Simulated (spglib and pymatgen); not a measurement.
Data:

```yaml
crystal:
  lattice:
    - [3.92046, 0.00000, 0.00000]
    - [0.00000, 3.92046, 0.00000]
    - [0.00000, 0.00000, 8.63066]
  atoms:
    - { symbol: Eu, position: [0.00000, 0.50000, 0.32350] }
    - { symbol: Eu, position: [0.50000, 0.00000, 0.67650] }
    - { symbol: Cu, position: [0.50000, 0.50000, 0.00000] }
    - { symbol: Cu, position: [0.00000, 0.00000, 0.00000] }
    - { symbol: S, position: [0.50000, 0.00000, 0.16504] }
    - { symbol: S, position: [0.00000, 0.50000, 0.83496] }
    - { symbol: F, position: [0.50000, 0.50000, 0.50000] }
    - { symbol: F, position: [0.00000, 0.00000, 0.50000] }
```

Q: Reduce this cell to its standard setting and name the space group.

A: Tetragonal, point group 4/mmm, Pearson symbol tP8; the primitive cell holds 8 atoms. Sites, in one of the equivalent choices of origin:

Space group P4/nmm, origin choice 1 (No. 129); a = 3.920 Å, b = 3.920 Å, c = 8.631 Å, α = 90.00°, β = 90.00°, γ = 90.00°

```json
[
 {"atom": "Eu", "site": "2c", "symmetry": "4mm", "x": "0.0000", "y": "0.5000", "z": "0.3235"},
 {"atom": "Cu", "site": "2a", "symmetry": "-4m2", "x": "0.0000", "y": "0.0000", "z": "0.0000"},
 {"atom": "S", "site": "2c", "symmetry": "4mm", "x": "0.5000", "y": "0.0000", "z": "0.1650"},
 {"atom": "F", "site": "2b", "symmetry": "-4m2", "x": "0.5000", "y": "0.5000", "z": "0.5000"}
]
```

The structure is the DFT-relaxed one (GGA, GGA+U or r2SCAN) of Materials Project entry mp-21354. By spglib and pymatgen, symprec 0.01 Å.
